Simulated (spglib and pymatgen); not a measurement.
# TbSnIr in P-62m

```cif
data_Ir3Sn3Tb3
_chemical_formula_sum 'Tb3 Sn3 Ir3'
_space_group_name_H-M_alt 'P-62m'
_space_group_IT_number 189
_space_group_name_Hall 'P -6 -2'
_cell_length_a 7.42999
_cell_length_b 7.42999
_cell_length_c 3.98703
_cell_angle_alpha 90.000
_cell_angle_beta 90.000
_cell_angle_gamma 120.000
loop_
_atom_site_label
_atom_site_type_symbol
_atom_site_symmetry_multiplicity
_atom_site_Wyckoff_symbol
_atom_site_fract_x
_atom_site_fract_y
_atom_site_fract_z
_atom_site_occupancy
Tb1 Tb 3 f 0.00000 0.59285 0.00000 1
Sn1 Sn 3 g 0.74280 0.74280 0.50000 1
Ir1 Ir 2 d 0.33333 0.66667 0.50000 1
Ir2 Ir 1 a 0.00000 0.00000 0.00000 1
```

Task: Do the factor-group analysis of the Γ-point phonons.

Result: Point group -6m2, 9 atoms in the primitive cell, 27 modes. Γ = 2A1' + 2A2' + 7E' + A1'' + 4A2'' + 2E''. Acoustic: E' + A2''. IR active: 6E' + 3A2''. Raman active: 2A1' + 6E' + 2E''. Silent: 2A2' + A1''. (Labels as in phonopy's character tables, standard setting.)

Coordinates from mp-1205755 of the Materials Project (computed, not measured). By spglib and pymatgen, symprec 0.01 Å.
